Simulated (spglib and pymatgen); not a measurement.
## SrLi2Nb2O7: a form to analyse

Here is the system:

```cif
data_Li4Nb4O14Sr2
_chemical_formula_sum 'Li4 Sr2 Nb4 O14'
_space_group_name_H-M_alt 'P 1'
_space_group_IT_number 1
_cell_length_a 9.59698
_cell_length_b 9.59698
_cell_length_c 5.66558
_cell_angle_alpha 90.000
_cell_angle_beta 90.000
_cell_angle_gamma 34.405
loop_
_space_group_symop_operation_xyz
  'x, y, z'
loop_
_atom_site_label
_atom_site_type_symbol
_atom_site_fract_x
_atom_site_fract_y
_atom_site_fract_z
_atom_site_occupancy
Li1 Li 0.73842 0.73842 0.50000 1
Li2 Li 0.26158 0.26158 0.50000 1
Li3 Li 0.26158 0.26158 0.00000 1
Li4 Li 0.73842 0.73842 0.00000 1
Sr1 Sr 0.25506 0.74494 0.75000 1
Sr2 Sr 0.74494 0.25506 0.25000 1
Nb1 Nb 0.13079 0.63843 0.25000 1
Nb2 Nb 0.86921 0.36157 0.75000 1
Nb3 Nb 0.63843 0.13079 0.75000 1
Nb4 Nb 0.36157 0.86921 0.25000 1
O1 O 0.38369 0.38369 0.50000 1
O2 O 0.61631 0.61631 0.50000 1
O3 O 0.61631 0.61631 0.00000 1
O4 O 0.38369 0.38369 0.00000 1
O5 O 0.09480 0.09480 0.00000 1
O6 O 0.90520 0.90520 0.00000 1
O7 O 0.90520 0.90520 0.50000 1
O8 O 0.09480 0.09480 0.50000 1
O9 O 0.99930 0.43716 0.75000 1
O10 O 0.00070 0.56284 0.25000 1
O11 O 0.43716 0.99930 0.25000 1
O12 O 0.56284 0.00070 0.75000 1
O13 O 0.29698 0.70302 0.25000 1
O14 O 0.70302 0.29698 0.75000 1
```

Task: Reduce this cell to its standard setting and name the space group.

Result: Orthorhombic, point group mmm, Pearson symbol oS48; the primitive cell holds 24 atoms. Sites, in one of the equivalent choices of origin:

Space group Cmcm (No. 63); a = 18.335 Å, b = 5.677 Å, c = 5.666 Å, α = β = γ = 90.00°

```
atom  site  symmetry       x       y       z
----  ----  --------  ------  ------  ------
Li      8e       2..  0.2616  0.0000  0.0000
Sr      4c       m2m  0.0000  0.7449  0.2500
Nb      8g       ..m  0.1154  0.2462  0.2500
O       8e       2..  0.3837  0.0000  0.0000
O       8e       2..  0.0948  0.0000  0.0000
O       8g       ..m  0.2182  0.2189  0.2500
O       4c       m2m  0.0000  0.2970  0.2500
```

Structure: Materials Project mp-557857, relaxed with DFT. Analysis: spglib and pymatgen, 0.01 Å.
